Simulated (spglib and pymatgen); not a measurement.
A powder of NdAl₄Ge₂Au is trigonal.

Simulated powder pattern, Fe Kα, λ = 1.93735 Å (kinematic, ideal powder, no thermal factors, no anomalous dispersion; the 18 strongest lines at most, above 1 %, up to 2θ = 90°):

```
2θ (°)  I/Imax (%)
------  ----------
21.25           26
30.54          7.4
31.17           21
32.12          8.5
33.60          100
42.08           26
43.29          9.3
47.61           36
53.88           51
57.05           10
58.57           12
60.47           20
64.12          7.8
65.01           16
71.49           14
74.71           10
85.28          8.4
89.32           15
```

### Question
Assign Miller indices and find the cell.

### Answer
Centring R, a = b = 4.276 Å, c = 31.517 Å, α = β = 90.00°, γ = 120.00°. Lines: 21.25° (0006), 30.54° (1 0 -1 1), 31.17° (0 1 -1 2), 32.12° (0009), 33.60° (1 0 -1 4), 42.08° (0 1 -1 8), 43.29° (0 0 0 12), 47.61° (1 0 -1 10), 53.88° (1 1 -2 0), 57.05° (1 0 -1 13), 58.57° (1 1 -2 6), 60.47° (0 1 -1 14), 64.12° (1 1 -2 9), 65.01° (0 2 -2 4), 71.49° (1 1 -2 12), 74.71° (0 2 -2 10), 85.28° (2 0 -2 14), 89.32° (2 1 -3 4). The structure behind the pattern has space group R-3m, hexagonal axes (No. 166); the lines alone need not fix it.

Coordinates from mp-12018 of the Materials Project (computed, not measured). Analysis: spglib and pymatgen, 0.01 Å.
